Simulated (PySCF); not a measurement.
Gas-phase reaction: 2 N2H2 → N2 + 2 NH2

Computed with PySCF and rigid-rotor harmonic-oscillator thermochemistry at 1 bar. 'Table' is the NASA 1993 thermochemical table (part measured, part estimated). † marks an energy on the PBE0/def2-TZVP geometry and frequencies; other levels use their own. MP2 and CCSD(T) freeze the core. 6-31G* has spherical d functions here. Open shells (unrestricted): NH2 (multiplicity 2); the rest are closed-shell singlets. MP2 isn't extrapolated to the basis-set limit; its ΔH°(298 K) is -39.1 kJ in def2-SVP and -38.5 kJ in def2-TZVPP. CCSD(T) isn't extrapolated to the basis-set limit; its ΔH°(298 K) is -33.8 kJ in def2-SVP and -41.9 kJ in def2-TZVPP. The harmonic model lacks anharmonicity and excited electronic states, which grow with temperature; levels with a mode under 35 cm⁻¹ are left out. The table's entry may be an old estimate for N2H2, NH2 (not checked at source).

```csv
level,"ΔH°(298 K), kJ",minus table,"ΔG°(1000 K), kJ"
table,-45.5,-,-198.7
CCSD(T)/def2-SVP†,-33.8,11.7,-187.5
CCSD(T)/def2-TZVPP†,-41.9,3.6,-195.6
HF/6-31G*,-215.5,-170.0,-370.2
M06-2X/def2-TZVP†,-22.9,22.6,-176.7
MP2/def2-TZVPP†,-38.5,7.0,-192.2
PBE0/def2-QZVP†,-24.0,21.5,-177.7
LDA/def2-TZVP†,111.0,156.5,-42.7
ωB97X-V/def2-TZVP†,-18.6,26.9,-172.2
```
